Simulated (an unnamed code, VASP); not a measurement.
**Cross-check of TaSO (2H-TaOS monolayer) between VASP and the unnamed code**

Aim: how closely do two programs agree when they are given the same cell, functional and k mesh? Of the first pair: The structure shown is the start of the unnamed-code relaxation below; VASP solves that cell, so the two are compared at the walk's first step.

Method: plane waves, with VASP 6.6.1 beside it; PBE with D3(BJ), in the unnamed code.

### 1. Set-up

The cell holds 3 atoms: 1 S, 1 Ta and 1 O. Its edges and angles: a = 3.182 Å, b = 3.182 Å, c = 37.168 Å, α = 90.0°, β = 90.0°, γ = 120.0°. Vacuum lies along c.

Structure file:

```cif
data_structure
_symmetry_space_group_name_H-M 'P 1'
_symmetry_Int_Tables_number 1
_cell_length_a 3.1821
_cell_length_b 3.1821
_cell_length_c 37.1682
_cell_angle_alpha 90.000
_cell_angle_beta 90.000
_cell_angle_gamma 120.000
_cell_volume 325.93
loop_
_atom_site_label
_atom_site_type_symbol
_atom_site_fract_x
_atom_site_fract_y
_atom_site_fract_z
_atom_site_occupancy
S1 S 0.33333 0.66667 0.45873 1
Ta2 Ta 0.00000 0.00000 0.50822 1
O3 O 0.33333 0.66667 0.54127 1
```

### 2. The unnamed code: relaxation, PBE with D3(BJ)

The unnamed code runs on its default PAW (the set named soft_2) files.

The two programs are compared at the cell with which this relaxation starts, whose forces are those of its first step.

input.yaml

```yaml
crystal:
  lattice:
    - [3.18206, 0.0, 0.0]
    - [-1.59103, 2.7557447964, 0.0]
    - [0.0, 0.0, 37.1681768083]
  atoms:
    - { symbol: S, position: [0.3333333333, 0.6666666667, 0.4587257559] }
    - { symbol: Ta, position: [0.0, 0.0, 0.5082248511], spin: 1.0 }
    - { symbol: O, position: [0.3333333333, 0.6666666667, 0.5412742441] }
  periodic: [true, true, false]
magnetization:
  spin_polarized: true
kpoints:
  mp_grid: { grid: [12, 12, 1] }
hamiltonian:
  xc: pbe
  dispersion: d3bj
scf:
  occupations: { method: fermi_dirac, width: 0.05 }
  convergence: { dr2_threshold: 1.0e-09 }
relax:
  f_tol: 0.004
  max_steps: 90
  cell: {}
output:
  write_potential: true
  write_density: true
  volumetric_format: npy
```

The run is started by

```console
$ dft run input.yaml --threads 2 --pin off --max-ram 3072MiB --backend cpu --events-out ev --progress --plain --runs-dir out
```

Numbers of over 12 decimals in the logs are rounded to 6 here.

Log:

```text
Warning: relax.cell: scf.convergence.dr2_threshold = 1e-9 eV is looser than the 1.75667431572e-10 eV advised for a relaxation that steers and ends on the stress (1e-10 eV for each atom of the cell: 3, times the square of relax.cell.stress_2d_tol = 0.05 N/m over 13.1 Å (the atoms' height at the walk's start and 5 Å past either face), 3.826e-2 GPa, over a crystal's default 0.05). What an SCF threshold leaves in a stress goes as its square root, and in the free energy as the threshold itself, and one threshold admits the most on a small cell: [figures from the program's tests cut] Set scf.convergence.dr2_threshold to 1.75667431572e-10 eV or tighter. [rest of the remark cut]
Engine: dft, aarch64-unknown-linux-gnu
Pseudopotentials: kind: paw
Pseudopotential: S, paw, valence charge 6, recommended cutoff 420 eV (normal), S.paw
Pseudopotential: Ta, paw, valence charge 13, recommended cutoff 420 eV (normal), Ta.paw
Pseudopotential: O, paw, valence charge 6, recommended cutoff 420 eV (normal), O.paw
Functional definition: PBE
  parameter kappa = 0.804
  parameter beta = 0.066725
  exchange = pbe_x(kappa = kappa, mu = beta*pi^2/3)
  correlation = pbe_c(beta = beta)
Crystal: 3 atoms, lattice volume = 325.926 Å³
Basis set: ecut = 420 eV, 6413 PW (Γ), exchange–correlation on 48×48×500 points (8 copies of the dense FFT grid, shifted against one another)
Bands: 17, of which v1, the nominal top of the filled ones, is band 13 counted from 1 (12 counted from 0)
Symmetry: 6 space group operations
Space group: P3m1 (ITA 156), of the structure as read, at distance tolerance 6.9e-5 Å
Magnetic group: BNS 156.49 (UNI 1279), of the structure as read, at distance tolerance 6.9e-5 Å
k-points: 19 of 144 (time reversal used)
Non-local potential: S, projectors of the file, l = 0: 2, l = 1: 2, l = 2: 2
Non-local potential: Ta, projectors of the file, l = 0: 3, l = 1: 2, l = 2: 2, l = 3: 1
Non-local potential: O, projectors of the file, l = 0: 2, l = 1: 2, l = 2: 1
PAW form: soft (Blöchl's): semilocal exchange-correlation on the pseudo side does not see the compensation charge
PAW one-centre angular grid: S, 110 points (default); XC on 64 Gauss nodes
PAW one-centre angular grid: Ta, 590 points (default); XC on 64 Gauss nodes
PAW one-centre angular grid: O, 110 points (default); XC on 64 Gauss nodes
Initial density: superposition of atomic densities (neutral atoms: chi_scale 0, normalization atom)
Starting moments: Σ|m| = 1 μB on 1 of 3 sites
Initial wavefunctions: pseudopotential atomic-orbital guess
Functional: x = pbe(κ = 0.804, μ = 0.219515), c = pbe(β = 0.066725)
SCF iter   1: F=—  HF=-11405.838777 eV  |F-HF|=—  |Δ(HF+E_count)|=         —  Δρ=2.21e-2 (↑2.21e-2 ↓2.04e-2)  dr2=7.64e0  dr2_m=3.53e-2  M=0.766 μB ∫|m|=0.808 μB  β_m=0.30  ethr=3.10e-3  ⟨swp⟩=14.5  Hψ=6040  notcnv=0
Mixer restart at iter 1: flushing history
preconditioner: auto → LDOS  [metal: Δε(μ)=0.070 eV  Ē_g=8.615 eV  σ=0.050 eV  W_gap=0.33  n_scr=20 (ndim 8)  ℏωp=8.0 eV  f_vac=0.813  D(μ)=1.68/eV (n_scr^D=10)]
spin=Collinear: LDOS preconditioning applied to the charge; magnetization (m = ρ↑ − ρ↓) channel mixes plain (no charge-response kernel on spin).
SCF iter   2: F=—  HF=-11404.751724 eV  |F-HF|=—  |Δ(HF+E_count)|=    1.09e0  Δρ=1.31e-2 (↑1.31e-2 ↓1.19e-2)  dr2=2.97e0  dr2_m=1.75e-2  M=0.772 μB ∫|m|=0.807 μB  β_m=0.51  ethr=3.10e-3  ⟨swp⟩=3.4  Hψ=1728  notcnv=0
SCF iter   3: F=—  HF=-11404.208540 eV  |F-HF|=—  |Δ(HF+E_count)|=   5.43e-1  Δρ=2.72e-3 (↑2.44e-3 ↓2.72e-3)  dr2=5.23e-2  dr2_m=2.33e-3  M=0.752 μB ∫|m|=0.776 μB  β_m=0.60  ethr=3.10e-3  ⟨swp⟩=4.2  Hψ=1614  notcnv=0
SCF iter   4: F=—  HF=-11404.225589 eV  |F-HF|=—  |Δ(HF+E_count)|=         —  Δρ=1.15e-3 (↑1.15e-3 ↓9.51e-4)  dr2=6.80e-3  dr2_m=1.54e-3  M=0.733 μB ∫|m|=0.746 μB  β_m=0.60  ethr=2.09e-4  ⟨swp⟩=3.7  Hψ=1872  notcnv=0
SCF iter   5: F=—  HF=-11404.227411 eV  |F-HF|=—  |Δ(HF+E_count)|=   1.82e-3  Δρ=4.99e-4 (↑4.79e-4 ↓4.99e-4)  dr2=9.06e-4  dr2_m=4.60e-4  M=0.734 μB ∫|m|=0.746 μB  β_m=0.80  ethr=2.72e-5  ⟨swp⟩=3.2  Hψ=1252  notcnv=0
SCF iter   6: F=—  HF=-11404.228478 eV  |F-HF|=—  |Δ(HF+E_count)|=   1.07e-3  Δρ=1.35e-4 (↑1.35e-4 ↓1.05e-4)  dr2=6.00e-5  dr2_m=2.40e-5  M=0.737 μB ∫|m|=0.748 μB  β_m=0.82  ethr=3.62e-6  ⟨swp⟩=3.4  Hψ=1364  notcnv=0
[...]
SCF iter   3: F=—  HF=-11404.814203 eV  |F-HF|=—  |Δ(HF+E_count)|=   2.94e-7  Δρ=4.20e-6 (↑4.20e-6 ↓2.86e-6)  dr2=2.25e-7  dr2_m=6.05e-9  M=0.582 μB ∫|m|=0.590 μB  β_m=0.56  ethr=2.06e-9  ⟨swp⟩=3.1  Hψ=1090  notcnv=0
SCF iter   4: F=—  HF=-11404.814204 eV  |F-HF|=—  |Δ(HF+E_count)|=   4.15e-7  Δρ=2.06e-6 (↑2.06e-6 ↓1.35e-6)  dr2=5.44e-8  dr2_m=1.32e-9  M=0.582 μB ∫|m|=0.590 μB  β_m=0.70  ethr=9.00e-10  ⟨swp⟩=2.0  Hψ=793  notcnv=0
SCF iter   5: F=—  HF=-11404.814204 eV  |F-HF|=—  |Δ(HF+E_count)|=   2.67e-7  Δρ=3.82e-7 (↑3.82e-7 ↓3.20e-7)  dr2=1.46e-9  dr2_m=1.18e-10  M=0.582 μB ∫|m|=0.590 μB  β_m=0.85  ethr=2.18e-10  ⟨swp⟩=3.3  Hψ=1249  notcnv=0
SCF iter   6: F=-11404.814204 eV  HF=-11404.814204 eV  |F-HF|=3.49e-9  |Δ(HF+E_count)|=   4.20e-8  Δρ=2.47e-7 (↑2.47e-7 ↓1.51e-7)  dr2=6.06e-10  dr2_m=1.56e-11  M=0.582 μB ∫|m|=0.590 μB  ethr=4.00e-12  ⟨swp⟩=9.2  Hψ=5361  notcnv=0
SCF 7 converged in 6 iterations: F = -11404.814204 eV  dr2 = 6.06e-10
relax step   7: F+E_penalty+E_count = -11404.81420419 eV  Δ(F+E_penalty+E_count) = -4.940e-5 eV  max|allowed force component| = 5.609e-4 eV/Å  Δτ_max = 0.0002 Å  P = -0.002 N/m  Ω = 316.176 Å³  energy of the carried Pulay correction = +4.141e-5 eV  fix = [c, alpha, beta]  reactions: c -0.000 N/m  (6 SCF iters, accepted)
iter 1 solved again at ethr=3.26e-7 eV; its pass at ethr=3.10e-3 eV (dr2=8.15e-5 eV) is discarded
SCF iter   1: F=—  HF=-11404.814276 eV  |F-HF|=—  |Δ(HF+E_count)|=         —  Δρ=6.43e-7 (↑6.43e-7 ↓6.27e-7)  dr2=3.28e-9  dr2_m=5.27e-11  M=0.582 μB ∫|m|=0.590 μB  β_m=0.65  ethr=3.26e-7  ⟨swp⟩=6.7  Hψ=9701  notcnv=0
eigensolver tolerance schedule: the retry pair's looser diagonalisation over-reported the residual by 24858.59 of it (diagonalisation noise at an unbounded share of the residual, at the tolerance the schedule requests for it); recorded, not acted on — ethr = c·dr2/N_el stays at c = 1.0e-1
preconditioner: auto → LDOS  [metal: Δε(μ)=0.076 eV  Ē_g=10.330 eV  σ=0.050 eV  W_gap=0.36  n_scr=18 (ndim 8)  ℏωp=8.6 eV  f_vac=0.828  D(μ)=1.97/eV (n_scr^D=12)]
spin=Collinear: LDOS preconditioning applied to the charge; magnetization (m = ρ↑ − ρ↓) channel mixes plain (no charge-response kernel on spin).
SCF iter   2: F=—  HF=-11404.814162 eV  |F-HF|=—  |Δ(HF+E_count)|=   1.14e-4  Δρ=3.88e-7 (↑3.88e-7 ↓3.79e-7)  dr2=3.66e-9  dr2_m=1.56e-11  M=0.582 μB ∫|m|=0.590 μB  β_m=0.30  ethr=1.31e-11  ⟨swp⟩=6.8  Hψ=2830  notcnv=0
SCF iter   3: F=—  HF=-11404.814162 eV  |F-HF|=—  |Δ(HF+E_count)|=  6.51e-10  Δρ=2.95e-7 (↑2.95e-7 ↓2.86e-7)  dr2=7.77e-10  dr2_m=9.86e-12  M=0.582 μB ∫|m|=0.590 μB  β_m=0.65  ethr=1.31e-11  ⟨swp⟩=2.6  Hψ=837  notcnv=0
SCF iter   4: F=-11404.814162 eV  HF=-11404.814162 eV  |F-HF|=7.71e-10  |Δ(HF+E_count)|=   2.18e-9  Δρ=1.39e-7 (↑1.33e-7 ↓1.39e-7)  dr2=3.06e-10  dr2_m=2.79e-12  M=0.582 μB ∫|m|=0.590 μB  ethr=3.11e-12  ⟨swp⟩=13.0  Hψ=6010  notcnv=0
SCF 8 converged in 4 iterations: F = -11404.814162 eV  dr2 = 3.06e-10
relax step   8: F+E_penalty+E_count = -11404.81416203 eV  Δ(F+E_penalty+E_count) = +4.217e-5 eV  max|allowed force component| = 5.642e-4 eV/Å  Δτ_max = 0.0000 Å  P = -0.003 N/m  Ω = 316.176 Å³  fix = [c, alpha, beta]  reactions: c -0.000 N/m  stress off target by 2.78e-3 N/m on what of the cell is left free  SCF on the basis re-selected at this cell (its energy is not comparable with the rows above)  (4 SCF iters)
basis re-selected at this cell: Δ(F+E_penalty+E_count) = +4.217e-5 eV, ΔP = -0.001 N/m vs the last step (what re-selecting the basis moved, of the pressure what is left beyond the Pulay correction that the steps carried, after the strain that the cell walked since its last selection, with what the two solves' SCF thresholds leave and, on support functions, any second-order correction that the steps lacked; it is no m [...]
WARN: The output density's exchange-correlation potential varies sharply where the density is thin. Do not read a vacuum level from v_tot or v_xc, or from such a field of the output density. On a cell that repeats whose density bears no net charge and no dipole along the vacuum's axis use v_es (v_loc + v_h of the components); under efield.dipole_correction with no amplitude use v_es + v_field, which holds any externa [...]
SCF converged after 4 iterations
Magnetization: 0.5816 μB (12.7908 up, 12.2092 down)
Absolute magnetization: 0.5897 μB (∫|ρ↑−ρ↓|, with the PAW one-centre terms)
Spin contamination: 0.0019 ħ² per cell (⟨S²⟩ above its minimum at these occupations)
Per-site moments (μB) at R_I (Å): [(0.015862, 1.014418), (0.178807, 0.868070), (0.062060, 0.868070)]
Free energy (F): -11404.814162 eV
Harris-Foulkes:  -11404.814162 eV  (|F-HF|=7.71e-10)
Internal energy: -11404.798162 eV  (E = F + TS)
E sigma→0 (E₀):  -11404.806162 eV
Entropy (-TS):   -0.016000 eV (-5.333 meV/atom)
Fermi energy:    -5.768168 eV
--- Per-component energies (eV) ---
  E_band       = -603.772653
  E_kinetic    = 648.105689
  E_local      = -54659.254747  (includes V_loc(G=0)·N_el)
  E_nonlocal   = 90.734556
  E_hartree    = 26928.069169
  E_xc         = -389.636654
  E_vxc        = -385.966239  (∫ρ·V_xc dr)
  E_paw        = -9154.829764  (= ΣΔE_a)
  E_vpaw       = -153.534429  (= ΣTr[D̂ρ^β])
  E_aug_tail   = 0.002611  (compensation charges beyond the density's cutoff)
  E_ewald      = 25132.660516
  E_disp       = -0.649538  (pairwise vdW)
  E_smearing   = -0.016000  (= −TS)
  E_closure    = 0.000000  (closes the sum)
  Σ components = -11404.814162   (vs F -11404.814162, Δ=0.00e0)
--- Forces (eV/Å), atoms counted from 1 ---
  atom   1  S     -0.00000000    -0.00000000    -0.00026260
  atom   2  Ta    -0.00000000    -0.00000000     0.00056620
  atom   3  O      0.00000000    -0.00000000    -0.00029775
  max |Σ_I F_I| component: 5.85e-6 eV/Å
--- 2D stress c σ (N/m, compression-positive) ---
       -0.002780       0.000000      -0.000000
       -0.000000      -0.002780      -0.000000
       -0.000000      -0.000000      -0.000000
  P = ½ c Tr σ = -0.0028 N/m
--- Band table (eV; the first three rows and the last of 38) ---
  k-point 0 ↑: bands = [... 9 lower, -8.4721, -7.1166, -7.1166, -4.6546, -2.3446, -2.3446, -2.2462, -2.2043]
  k-point 1 ↑: bands = [... 9 lower, -8.4194, -7.4387, -7.2113, -4.7764, -2.5692, -2.4289, -2.4047, -1.9515]
  k-point 2 ↑: bands = [... 9 lower, -8.6112, -7.8943, -7.4035, -5.2704, -2.7872, -2.4997, -2.2644, -1.4381]
  k-point 18 ↓: bands = [... 9 lower, -10.2056, -9.3330, -7.9406, -5.4116, -3.0426, -1.3994, -0.3497, -0.2102]
  the weakly bound empty levels are not read free of the cell's end (no_gap_told)
--- Relaxed structure (6 steps of the walk, 6 accepted, 2 SCFs on fresh bases) ---
  F+E_penalty+E_count = -11404.81416203 eV   max|allowed force component| = 5.642e-4 eV/Å   (the final SCF, on the basis selected at the relaxed cell)
  cell:  # Å, volume = 316.1763 Å³
    - [3.134106, 0, 0]
    - [-1.567053, 2.714215, 0]
    - [0, 0, 37.1681768083]
  atoms:
    - { symbol: S, position: [0.333333, 0.666667, 0.463235] }
    - { symbol: Ta, position: [-2.378133740502575e-19, -3.7007434155248937e-17, 0.508041] }
    - { symbol: O, position: [0.333333, 0.666667, 0.536948] }
```

The job ended after 81 s (2 threads of Arm Neoverse V2, shared host; peak memory 0.63 GiB).

The column dr2 measures how far the density is from self-consistency, as an energy; F and HF (Harris–Foulkes) agree once it is small.

(Part 1 of 2 ends here.)

[Lines on the potential files, build, host, timing and source positions are cut from VASP's logs without a mark.]

[Logs are printed without paths, hosts, clocks, repeated set-up lines and the standing remarks that a program may print on its own settings, such as how far it seeks lower states.]

[Hosts, paths, dates, database ids (printed as entryN), source tags and the programs' standing remarks are cut or masked in the printed files.]

[VASP runs that did not converge can be left out without a line of their own.]
